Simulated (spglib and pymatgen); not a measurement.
Total pair distribution g(r) of the ideal crystal, all pairs weighted alike, broadened by a Gaussian of σ = 0.08 Å:

```
r (Å) | g(r)
      1.9 |  0.00
      2.0 | # 0.22
      2.1 | ############## 2.26
      2.2 | ############################## 4.80
      2.3 | ############## 2.17
      2.4 | ##### 0.79
      2.5 | ############### 2.39
      2.6 | ############# 2.04
      2.7 | ## 0.37
      2.8 |  0.01
      2.9 |  0.00
      3.0 |  0.00
      3.1 |  0.00
      3.2 |  0.00
      3.3 |  0.00
      3.4 | # 0.20
      3.5 | ############ 1.98
      3.6 | ######################### 4.04
      3.7 | ########### 1.73
      3.8 | # 0.16
      3.9 |  0.00
      4.0 | # 0.10
      4.1 | ######## 1.34
      4.2 | ######################## 3.87
      4.3 | ################## 2.81
      4.4 | ######### 1.49
      4.5 | #### 0.60
      4.6 |  0.06
      4.7 |  0.00
      4.8 |  0.00
      4.9 |  0.06
      5.0 | ### 0.55
      5.1 | ###### 1.00
      5.2 | ## 0.38
      5.3 |  0.05
      5.4 | ### 0.45
      5.5 | ############# 2.08
      5.6 | ################## 2.95
      5.7 | ############### 2.48
      5.8 | ##### 0.83
      5.9 |  0.07
      6.0 |  0.04
```

**Question.** To which candidate does the pair distribution belong?
(A) ZrO2, Fm-3m (No. 225), a = b = c = 5.0902 Å, α = β = γ = 90.00°
(B) SiO2, I-43m (No. 217), a = b = c = 8.9170 Å, α = β = γ = 90.00°
(C) HfO2, Pbca (No. 61), a = 5.0377 Å, b = 9.9722 Å, c = 5.2024 Å, α = β = γ = 90.00°
(D) Zr5Sn4, P6₃/mcm (No. 193), a = b = 8.8277 Å, c = 5.9551 Å, α = β = 90.00°, γ = 120.00°

**Answer.** A, ZrO2, Fm-3m (No. 225), a = b = c = 5.0902 Å, α = β = γ = 90.00°

Other candidates: HfO2, DFT-relaxed, Materials Project mp-1858; Zr5Sn4, DFT-relaxed, Materials Project mp-543001; SiO2, DFT-relaxed, Materials Project mp-1188220.

Structure: Materials Project mp-1565, relaxed with DFT. (spglib and pymatgen; tolerance 0.01 Å.)
